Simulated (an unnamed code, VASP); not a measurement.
# Sn2Ge: VASP beside the unnamed code

Wanted: the spread between two codes on one cell, functional and k mesh. The cell is generated by rule, not measured, and may not be a known phase. The cell is taken from a series of runs on this material, whose earlier steps may have relaxed, scaled, displaced or heated it; both programs get it as it stands.

Main program and level: unnamed code; plane waves, with VASP 6.6.1 beside it; LDA.

The structure was built from a prototype and need not be the compound's stable phase.

### 1. The structure

The structure is orthorhombic, space group Ccce (No. 68). The conventional cell has a = 8.309 Å, b = 8.309 Å, c = 11.751 Å, α = 90.00°, β = 90.00°, γ = 90.00°. Nearest to Ge lie 4 Sn at 2.54 Å. Sn has 2 Ge at 2.54 Å nearest. Nearest to Sn lie 2 Ge at 2.54 Å. Farther neighbours are not listed.

Coordinates:

```cif
data_structure
_symmetry_space_group_name_H-M 'Ccce:1'
_symmetry_Int_Tables_number 68
_cell_length_a 8.3092
_cell_length_b 8.3092
_cell_length_c 11.7510
_cell_angle_alpha 90.000
_cell_angle_beta 90.000
_cell_angle_gamma 90.000
_cell_volume 811.33
loop_
_atom_site_label
_atom_site_type_symbol
_atom_site_symmetry_multiplicity
_atom_site_Wyckoff_symbol
_atom_site_fract_x
_atom_site_fract_y
_atom_site_fract_z
_atom_site_occupancy
Ge1 Ge 8 h 0.25000 0.25000 0.37500 1
Sn1 Sn 8 e 0.25481 0.50000 0.00000 1
Sn2 Sn 8 d 0.50000 0.75000 0.25000 1
```

### 2. VASP: single point, LDA, pair 1

A single point takes one fixed geometry, so differences don't come from the geometry; what else differs is listed under the comparison.

Lines of VASP's logs that name or quote its potential files are left out.

INCAR

```
SYSTEM = Sn2Ge
PREC = Accurate
ENCUT = 500
EDIFF = 1E-06
NELM = 120
ISMEAR = 1
SIGMA = 0.2
LREAL = .FALSE.
ALGO = Normal
GGA = PW92
NBANDS = 104
LORBIT = 11
LWAVE = .FALSE.
LCHARG = .FALSE.
ISIF = 2
LASPH = .TRUE.
GGA_COMPAT = .FALSE.
KPAR = 2
```

POSCAR

```
Sn2Ge
1.0
    5.8755194800      0.0000000000      0.0000000000
    0.0000000000      5.8755194800      0.0000000000
    0.0000000000      0.0000000000     11.7510389600
Ge Sn
4 8
Direct
    0.0000000000      0.0000000000      0.5000000000
    0.0000000000      0.0000000000      0.0000000000
    0.5000000000      0.5000000000      0.2500000000
    0.5000000000      0.5000000000      0.7500000000
    0.2548139184      0.2451860816      0.1250000000
    0.2451860816      0.2548139184      0.6250000000
    0.7451860816      0.7548139184      0.1250000000
    0.7548139184      0.7451860816      0.6250000000
    0.7500000000      0.2500000000      0.3750000000
    0.7500000000      0.2500000000      0.8750000000
    0.2500000000      0.7500000000      0.3750000000
    0.2500000000      0.7500000000      0.8750000000
```

KPOINTS

```
Automatic mesh
0
Gamma
6 6 4
0 0 0
```

The projector-augmented-wave data sets are Ge_d and Sn_d (LDA family, release 64).

Command:

```sh
mpirun -np 2 vasp_std
```

Numbers of over 12 decimals in the logs are rounded to 6 here.

Log:

```text
[banner, memory and clock lines left out]
running    2 mpi-ranks, on    1 nodes
 distrk:  each k-point on    1 cores,    2 groups
 distr:  one band on    1 cores,    1 groups

 POSCAR found type information on POSCAR GeSn
 POSCAR found :  2 types and      12 ions
|                                                                             |
|               ----> ADVICE to this user running VASP <----                  |
|                                                                             |
|     You enforced a specific xc type in the INCAR file but a different       |
|     [... a line on the potential file left out ...]
|     I HOPE YOU KNOW WHAT YOU ARE DOING!                                     |
|                                                                             |

 LDA part: xc-table for (Slater(with rela. corr.)+PW92), standard interpolation
 POSCAR, INCAR and KPOINTS ok, starting setup
 FFT: planning ... GRIDC
 FFT: planning ... GRID_SOFT
 FFT: planning ... GRID
 WAVECAR not read
 entering main loop
       N       E                     dE             d eps       ncg     rms          rms(c)
DAV:   1     0.216174714681E+04    0.21617E+04   -0.76861E+04  9792   0.291E+03
DAV:   2     0.466486146501E+03   -0.16953E+04   -0.16324E+04  8112   0.921E+02
DAV:   3     0.499877805171E+01   -0.46149E+03   -0.44754E+03  8376   0.283E+02
DAV:   4    -0.458892480893E+02   -0.50888E+02   -0.49419E+02  9216   0.101E+02
DAV:   5    -0.480860529983E+02   -0.21968E+01   -0.21795E+01  8856   0.225E+01    0.742E+00
DAV:   6    -0.472295669944E+02    0.85649E+00   -0.16057E+00 11184   0.626E+00    0.367E+00
DAV:   7    -0.470850375969E+02    0.14453E+00   -0.96737E-01  9280   0.330E+00    0.738E-01
DAV:   8    -0.470757801468E+02    0.92575E-02   -0.17480E-01  9296   0.280E+00    0.313E-01
DAV:   9    -0.470761322615E+02   -0.35211E-03   -0.21923E-02  9656   0.947E-01    0.120E-01
DAV:  10    -0.470763283899E+02   -0.19613E-03   -0.31154E-03 11864   0.264E-01    0.636E-02
DAV:  11    -0.470762837318E+02    0.44658E-04   -0.31278E-04 10024   0.134E-01    0.157E-02
DAV:  12    -0.470762803565E+02    0.33753E-05   -0.85076E-05 10376   0.607E-02    0.767E-03
DAV:  13    -0.470762812896E+02   -0.93308E-06   -0.12153E-05  8504   0.218E-02    0.449E-03
DAV:  14    -0.470762811922E+02    0.97396E-07   -0.70090E-07  4968   0.488E-03
   1 F= -.47076281E+02 E0= -.47078226E+02  d E =0.583329E-02
```

From OUTCAR (step 2):

```text
ion  position               nearest neighbor table
   1  0.000  0.000  0.500-   9 2.54  11 2.54   6 2.54   8 2.54
   2  0.000  0.000  0.000-  10 2.54  12 2.54   5 2.54   7 2.54
   3  0.500  0.500  0.250-   9 2.54  11 2.54   5 2.54   7 2.54
   4  0.500  0.500  0.750-  10 2.54  12 2.54   6 2.54   8 2.54
   5  0.255  0.245  0.125-   2 2.54   3 2.54
   6  0.245  0.255  0.625-   1 2.54   4 2.54
   7  0.745  0.755  0.125-   2 2.54   3 2.54
   8  0.755  0.745  0.625-   1 2.54   4 2.54
   9  0.750  0.250  0.375-   1 2.54   3 2.54
  10  0.750  0.250  0.875-   2 2.54   4 2.54
  11  0.250  0.750  0.375-   1 2.54   3 2.54
  12  0.250  0.750  0.875-   2 2.54   4 2.54

  LATTYP: Found a simple tetragonal cell.
 ALAT       =     5.8755194800
 C/A-ratio  =     2.0000000000

 Subroutine GETGRP returns: Found  8 space group operations
 (whereof  2 operations were pure point group operations)

The static configuration has the point symmetry C_2 .
 The point group associated with its full space group is D_2h.

 Found     39 irreducible k-points:

   k-points           NKPTS =     39   k-points in BZ     NKDIM =     39   number of bands    NBANDS=    104

   dimension x,y,z NGX =    48 NGY =   48 NGZ =   90
   dimension x,y,z NGXF=    96 NGYF=   96 NGZF=  180

   ENCUT  =  500.0 eV  36.75 Ry    6.06 a.u.  10.71 10.71 21.42*2*pi/ulx,y,z

   NELECT =     168.0000    total number of electrons

 k-points in reciprocal lattice and weights: Automatic mesh
   0.00000000  0.00000000  0.00000000       0.007
   0.16666667  0.00000000  0.00000000       0.028
   0.33333333  0.00000000  0.00000000       0.028
   0.50000000  0.00000000  0.00000000       0.014
   0.16666667  0.16666667  0.00000000       0.014
  -0.16666667  0.16666667  0.00000000       0.014
   0.33333333  0.16666667  0.00000000       0.028
  -0.16666667  0.33333333  0.00000000       0.028
   0.50000000  0.16666667  0.00000000       0.028
[...]
0.50000000  0.33333333  0.50000000       0.028
   0.50000000  0.50000000  0.50000000       0.007

 average (electrostatic) potential at core
       1 -76.1790       2 -76.1790       3 -76.1790       4 -76.1790       5-102.7699
       6-102.7699       7-102.7699       8-102.7699       9-102.7700      10-102.7700
      11-102.7700      12-102.7700

 E-fermi :   4.1456

 k-point     1 :       0.0000    0.0000    0.0000
  band No.  band energies     occupation
    ...
     79       2.0964      2.00000
     80       3.1519      2.00000
     81       3.1521      2.00000
     82       3.9584      2.03424
     83       3.9593      2.03303
     84       4.5158     -0.02509
     85       4.5191     -0.02394
     86       4.7917     -0.00005
     87       4.8021     -0.00004
     88       5.0515     -0.00000
    ...

 k-point     2 :       0.1667    0.0000    0.0000
  band No.  band energies     occupation
    ...
     81       3.2163      2.00000
     82       3.5935      2.00067
     83       3.5947      2.00069
     84       3.9689      2.01687
     85       3.9704      2.01409
     86       4.7094     -0.00050
     87       4.7135     -0.00045
     88       4.7222     -0.00035
     89       5.2954     -0.00000
     90       5.2954     -0.00000
    ...

 k-point     3 :       0.3333    0.0000    0.0000
  band No.  band energies     occupation
    ...
     80       3.0019      2.00000
     81       3.0021      2.00000
     82       3.0964      2.00000
     83       3.4354      2.00001
     84       3.9020      2.07090
     85       4.4798     -0.03967
     86       4.4802     -0.03947
     87       4.6259     -0.00356
     88       4.6327     -0.00307
     89       5.3064     -0.00000
    ...

  Total        0.2618763      0.2618763     -0.3220135     -0.0244315      0.0000000      0.0000000
  in kB        1.0342795      1.0342795     -1.2717913     -0.0964923      0.0000000      0.0000000
  external PRESSURE =       0.2655892 kB  Pullay stress =       0.0000000 kB

  energy-cutoff  :      500.00
  volume of cell :      405.67
      direct lattice vectors                 reciprocal lattice vectors
     5.875519480  0.000000000  0.000000000     0.170197717  0.000000000  0.000000000
     0.000000000  5.875519480  0.000000000     0.000000000  0.170197717  0.000000000
     0.000000000  0.000000000 11.751038960     0.000000000  0.000000000  0.085098858

 POSITION                                       TOTAL-FORCE (eV/Angst)
 -----------------------------------------------------------------------------------
      0.00000      0.00000      5.87552        -0.000000      0.000000      0.002199
      0.00000      0.00000      0.00000        -0.000000      0.000000      0.002199
      2.93776      2.93776      2.93776        -0.000000      0.000000     -0.002199
      2.93776      2.93776      8.81328        -0.000000      0.000000     -0.002199
      1.49716      1.44060      1.46888         0.096699     -0.096699      0.000000
      1.44060      1.49716      7.34440        -0.096699      0.096699      0.000000
      4.37836      4.43492      1.46888        -0.096699      0.096699      0.000000
      4.43492      4.37836      7.34440         0.096699     -0.096699      0.000000
      4.40664      1.46888      4.40664        -0.000000      0.000000      0.000000
      4.40664      1.46888     10.28216        -0.000000      0.000000      0.000000
      1.46888      4.40664      4.40664        -0.000000     -0.000000      0.000000
      1.46888      4.40664     10.28216        -0.000000      0.000000      0.000000
 -----------------------------------------------------------------------------------
    total drift:                               -0.000000     -0.000000     -0.000000

  FREE ENERGIE OF THE ION-ELECTRON SYSTEM (eV)
  ---------------------------------------------------
  free  energy   TOTEN  =       -47.0762811922 eV

  energy  without entropy=      -47.0821144870  energy(sigma->0) =      -47.07822562

 total charge
# of ion       s       p       d       tot
------------------------------------------
    1        1.229   1.172  10.035  12.437
    2        1.229   1.172  10.035  12.437
    3        1.229   1.172  10.035  12.437
    4        1.229   1.172  10.035  12.437
    5        1.271   0.991   9.962  12.224
    6        1.271   0.991   9.962  12.224
    7        1.271   0.991   9.962  12.224
    8        1.271   0.991   9.962  12.224
    9        1.271   0.991   9.962  12.224
   10        1.271   0.991   9.962  12.224
   11        1.271   0.991   9.962  12.224
   12        1.271   0.991   9.962  12.224
--------------------------------------------------
tot         15.085  12.619 119.833 147.536

[... 3 further parts left out ...]
```

The run ends at a pressure of 0.03 GPa, with forces up to 0.14 eV/Å.

### 3. The unnamed code: single point, LDA, pair 1

The unnamed code runs on its default PAW (the set named soft_2) files.

The same cell, functional (in two slightly different forms), mesh and smearing now go to the unnamed code, which takes its cutoff from its data sets.

input.yaml

```yaml
crystal:
  lattice:
    - [5.87551948, 0.0, 0.0]
    - [0.0, 5.87551948, 0.0]
    - [0.0, 0.0, 11.75103896]
  atoms:
    - { symbol: Ge, position: [0.0, 0.0, 0.5] }
    - { symbol: Ge, position: [0.0, 0.0, 0.0] }
    - { symbol: Ge, position: [0.5, 0.5, 0.25] }
    - { symbol: Ge, position: [0.5, 0.5, 0.75] }
    - { symbol: Sn, position: [0.2548139184, 0.2451860816, 0.125] }
    - { symbol: Sn, position: [0.2451860816, 0.2548139184, 0.625] }
    - { symbol: Sn, position: [0.7451860816, 0.7548139184, 0.125] }
    - { symbol: Sn, position: [0.7548139184, 0.7451860816, 0.625] }
    - { symbol: Sn, position: [0.75, 0.25, 0.375] }
    - { symbol: Sn, position: [0.75, 0.25, 0.875] }
    - { symbol: Sn, position: [0.25, 0.75, 0.375] }
    - { symbol: Sn, position: [0.25, 0.75, 0.875] }
kpoints:
  mp_grid: { grid: [6, 6, 4] }
hamiltonian:
  xc: lda
scf:
  occupations: { method: methfessel_paxton, width: 0.2 }
output:
  forces: true
  stress: true
  eigenvalues: true
```

Command:

```sh
dft run input.yaml --threads 8 --pin off --max-ram 14336MiB --backend cpu --events-out ev --progress --plain --runs-dir out
```

Log:

```text
Engine: dft, aarch64-unknown-linux-gnu
Pseudopotentials: kind: paw
Pseudopotential: Ge, paw, valence charge 14, recommended cutoff 420 eV (normal), Ge.paw
Pseudopotential: Sn, paw, valence charge 14, recommended cutoff 420 eV (normal), Sn.paw
Functional definition: SPW92
  exchange = slater_x
  correlation = pw_c
Crystal: 12 atoms, lattice volume = 405.666 Å³
Basis set: ecut = 420 eV, 7891 PW (Γ)
Bands: 101, of which v1, the nominal top of the filled ones, is band 84 counted from 1 (83 counted from 0)
Symmetry: 8 space group operations
Space group: Ccce (ITA 68), of the structure as read, at distance tolerance 7.4e-5 Å
k-points: 39 of 144
Non-local potential: Ge, projectors of the file, l = 0: 2, l = 1: 2, l = 2: 3, l = 3: 1
Non-local potential: Sn, projectors of the file, l = 0: 2, l = 1: 2, l = 2: 2, l = 3: 2
PAW form: soft (Blöchl's): semilocal exchange-correlation on the pseudo side does not see the compensation charge
PAW frozen core: Ge, regenerated for the run's functional, and the local potential with it (the file was generated under x = pbe(κ = 0.804, μ = 0.219515), c = pbe(β = 0.066725))
PAW frozen core: Sn, regenerated for the run's functional, and the local potential with it (the file was generated under x = pbe(κ = 0.804, μ = 0.219515), c = pbe(β = 0.066725))
PAW one-centre angular grid: Ge, 590 points (default); XC on 64 Gauss nodes
PAW one-centre angular grid: Sn, 590 points (default); XC on 64 Gauss nodes
Initial density: superposition of atomic densities (neutral atoms: chi_scale 0, normalization atom), corrected by the library's trained network
Initial wavefunctions: pseudopotential atomic-orbital guess
Functional: x = slater, c = lda
SCF iter   1: F=—  HF=-63889.620981 eV  |F-HF|=—  |Δ(HF+E_count)|=         —  Δρ=5.33e-3  dr2=6.93e-2  ethr=1.77e-3  ⟨swp⟩=7.4  Hψ=17332  notcnv=0
preconditioner: auto → LDOS  [metal: Δε(μ)=0.020 eV  Ē_g=6.843 eV  σ=0.200 eV  W_gap=0.08  n_scr=76 (ndim 8)  ℏωp=12.8 eV  f_vac=0.012  D(μ)=6.64/eV (n_scr^D=38)  β→1.0]
SCF iter   2: F=—  HF=-63889.605959 eV  |F-HF|=—  |Δ(HF+E_count)|=   1.50e-2  S|Δr|=    0.00e0  Δρ=2.43e-3  dr2=1.77e-2  ethr=4.13e-5  ⟨swp⟩=2.0  Hψ=7870  notcnv=0  defer=1
preconditioner: auto → Kerker (q_TF=auto, 2.355 Å⁻¹)  [metal: Δε(μ)=0.028 eV  Ē_g=6.846 eV  σ=0.200 eV  W_gap=0.12  n_scr=76 (ndim 8)  ℏωp=12.8 eV  f_vac=0.006  D(μ)=6.71/eV (n_scr^D=38)  β→0.5]
SCF iter   3: F=—  HF=-63889.594125 eV  |F-HF|=—  |Δ(HF+E_count)|=   1.18e-2  S|Δr|=    0.00e0  Δρ=6.42e-4  dr2=2.34e-3  ethr=1.06e-5  ⟨swp⟩=2.0  Hψ=7010  notcnv=0  defer=1
SCF iter   4: F=—  HF=-63889.593681 eV  |F-HF|=—  |Δ(HF+E_count)|=   4.44e-4  S|Δr|=    0.00e0  Δρ=1.58e-4  dr2=1.37e-4  ethr=1.39e-6  ⟨swp⟩=2.0  Hψ=4616  notcnv=0  defer=1
SCF iter   5: F=—  HF=-63889.593615 eV  |F-HF|=—  |Δ(HF+E_count)|=   6.61e-5  S|Δr|=    0.00e0  Δρ=5.85e-5  dr2=1.91e-5  ethr=8.13e-8  ⟨swp⟩=2.1  Hψ=7029  notcnv=0  defer=1
SCF iter   6: F=—  HF=-63889.593561 eV  |F-HF|=—  |Δ(HF+E_count)|=   5.39e-5  S|Δr|=    0.00e0  Δρ=1.83e-5  dr2=1.95e-6  ethr=1.14e-8  ⟨swp⟩=2.0  Hψ=7058  notcnv=0  defer=1
SCF iter   7: F=—  HF=-63889.593562 eV  |F-HF|=—  |Δ(HF+E_count)|=   5.49e-7  S|Δr|=    0.00e0  Δρ=4.98e-6  dr2=2.57e-7  ethr=1.16e-9  ⟨swp⟩=2.2  Hψ=4870  notcnv=0  defer=1
SCF iter   8: F=-63889.593562 eV  HF=-63889.593562 eV  |F-HF|=6.91e-10  |Δ(HF+E_count)|=   2.16e-8  S|Δr|=    0.00e0  Δρ=1.54e-6  dr2=1.88e-8  ethr=5.95e-11  ⟨swp⟩=11.4  Hψ=17870  notcnv=0
SCF 1 converged in 8 iterations: F = -63889.593562 eV  dr2 = 1.88e-8
  greatest PAW one-centre occupation: 0.998 electrons in one spin orbital (limit 2), on the Ge atom at site 2 (counted from 0), in its partial waves of l = 2
SCF converged after 8 iterations
Stability not checked: this state was not tested for a lower state beside it, because cold or Methfessel-Paxton smearing, or corrected tetrahedra, fill the levels in a way that the test cannot read (fill_not_monotonic; see scf.lower_state_search)
Free energy (F): -63889.593562 eV
Harris-Foulkes:  -63889.593562 eV  (|F-HF|=6.91e-10)
Internal energy: -63889.599195 eV  (E = F + TS)
E sigma→0 (E₀):  -63889.594970 eV
Entropy (-TS):   0.005633 eV (0.469 meV/atom)
Fermi energy:    6.372231 eV
--- Per-component energies (eV) ---
  E_band       = -1877.534703
  E_kinetic    = 1941.119092
  E_local      = -20678.567838  (includes V_loc(G=0)·N_el)
  E_nonlocal   = 1454.740677
  E_hartree    = 10263.648994
  E_xc         = -3327.319862
  E_vxc        = -1040.809803  (∫ρ·V_xc dr)
  E_paw        = -39708.041808  (= ΣΔE_a)
  E_vpaw       = -4081.314480  (= ΣTr[D̂ρ^β])
  E_aug_tail   = 0.001412  (compensation charges beyond the density's cutoff)
  E_ewald      = -13846.212352
  E_core_change = 11.032491  (= ΣΔE_core)
  E_smearing   = 0.005633  (= −TS)
  E_closure    = -0.000000  (closes the sum)
  Σ components = -63889.593562   (vs F -63889.593562, Δ=0.00e0)
--- Forces (eV/Å), atoms counted from 1 ---
  atom   1  Ge     0.00000000     0.00000000     0.00222198
  atom   2  Ge     0.00000000     0.00000000     0.00222198
  atom   3  Ge     0.00000000     0.00000000    -0.00222198
  atom   4  Ge     0.00000000     0.00000000    -0.00222198
  atom   5  Sn     0.09649970    -0.09649970    -0.00000000
  atom   6  Sn    -0.09649970     0.09649970     0.00000000
  atom   7  Sn    -0.09649970     0.09649970     0.00000000
  atom   8  Sn     0.09649970    -0.09649970     0.00000000
  atom   9  Sn     0.00000000     0.00000000     0.00000000
  atom  10  Sn     0.00000000     0.00000000    -0.00000000
  atom  11  Sn     0.00000000     0.00000000     0.00000000
  atom  12  Sn     0.00000000     0.00000000     0.00000000
  max |Σ_I F_I| component: 1.39e-17 eV/Å
--- Stress (GPa, compression-positive) ---
        0.143857      -0.009672       0.000000
       -0.009672       0.143857       0.000000
        0.000000       0.000000      -0.079923
  P = ⅓ Tr σ = 0.0693 GPa (0.693 kbar)
--- Band table (eV; the first three rows and the last of 39) ---
  k-point 0: bands = [... 80 lower, 5.3858, 6.1776, 6.1784, 6.7446, 6.7479, 7.0174, 7.0275, 7.2829, ... 13 higher]
  k-point 1: bands = [... 80 lower, 5.5381, 5.9142, 5.9384, 6.7061, 6.7081, 7.0640, 7.0644, 7.1069, ... 13 higher]
  k-point 2: bands = [... 80 lower, 5.0731, 5.0731, 6.5512, 6.5512, 6.7417, 6.7417, 6.8160, 6.8160, ... 13 higher]
  k-point 38: bands = [... 80 lower, 5.7128, 5.7128, 6.5670, 6.5670, 7.3754, 7.3754, 8.0021, 8.0021, ... 13 higher]
```

Wall time 12 s (8 threads of Arm Neoverse V2, shared host); peak memory 2.5 GiB.

In the SCF lines HF is the Harris–Foulkes energy and dr2 the Hartree energy of the density residual, in eV; the loop may stop once dr2 is under the threshold and the program's other checks hold. Hψ counts applications of the Hamiltonian.

The run ends at a pressure of 0.07 GPa, with forces up to 0.14 eV/Å.

### 4. Differences

Known differences besides the potentials themselves: the cutoff is 420 eV in the unnamed code and 500 eV in VASP; VASP's log shows a relativistic correction to its local exchange, the unnamed code's none. Total energies have different zeros and are not compared.

The two programs side by side:

| quantity | unnamed code | VASP | difference |
| --- | --- | --- | --- |
| pressure (GPa) | 0.07 | 0.03 | +0.04 |

Forces on 7 of the 12 atoms, those with the largest forces and the largest differences (eV/Å; atoms numbered as in POSCAR):

| atom | unnamed code x, y, z | VASP x, y, z |
| --- | --- | --- |
| Ge1 | 0.000, 0.000, 0.002 | 0.000, 0.000, 0.002 |
| Ge3 | 0.000, 0.000, -0.002 | 0.000, 0.000, -0.002 |
| Ge4 | 0.000, 0.000, -0.002 | 0.000, 0.000, -0.002 |
| Sn5 | 0.096, -0.096, 0.000 | 0.097, -0.097, 0.000 |
| Sn6 | -0.096, 0.096, 0.000 | -0.097, 0.097, 0.000 |
| Sn7 | -0.096, 0.096, 0.000 | -0.097, 0.097, 0.000 |
| Sn8 | 0.096, -0.096, 0.000 | 0.097, -0.097, 0.000 |

The forces differ by 0.1 meV/Å r.m.s., which is 0.2 % of the r.m.s. force of 0.046 eV/Å (both taken over all components).

(Continued in part 2 of 2.)

[Lines on the potential files, build, host, timing and source positions are cut from VASP's logs without a mark.]

[Logs are printed without paths, hosts, clocks, repeated set-up lines and the standing remarks that a program may print on its own settings, such as how far it seeks lower states.]

[Hosts, paths, dates, database ids (printed as entryN), source tags and the programs' standing remarks are cut or masked in the printed files.]

[VASP runs that did not converge can be left out without a line of their own.]
